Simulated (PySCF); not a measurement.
Gas-phase reaction: 2 CCl3 + 2 C4H6 (butadiene) → 2 CH3CCl3 + C6H6

Energies from PySCF, thermal terms from the rigid-rotor harmonic-oscillator model, ideal gas at 1 bar. † marks an energy on the PBE0/def2-TZVP geometry and frequencies. MP2 freezes the core. Open shells (unrestricted): CCl3 (multiplicity 2); the rest are closed-shell singlets. MP2 isn't extrapolated to the basis-set limit.

PBE/def2-TZVP† gives ΔH°(298 K) = -524 kJ.

What do ωB97M-V/def2-TZVP†, MP2/def2-SVP†, M06-2X/def2-TZVP† give?

ωB97M-V/def2-TZVP†: -583 kJ; MP2/def2-SVP†: -653 kJ; M06-2X/def2-TZVP†: -577 kJ. For scale, ΔH°(298 K) is -524 kJ at this level, -583 kJ at ωB97M-V/def2-TZVP†, and runs from -653 to -432 kJ over the 18 levels computed.
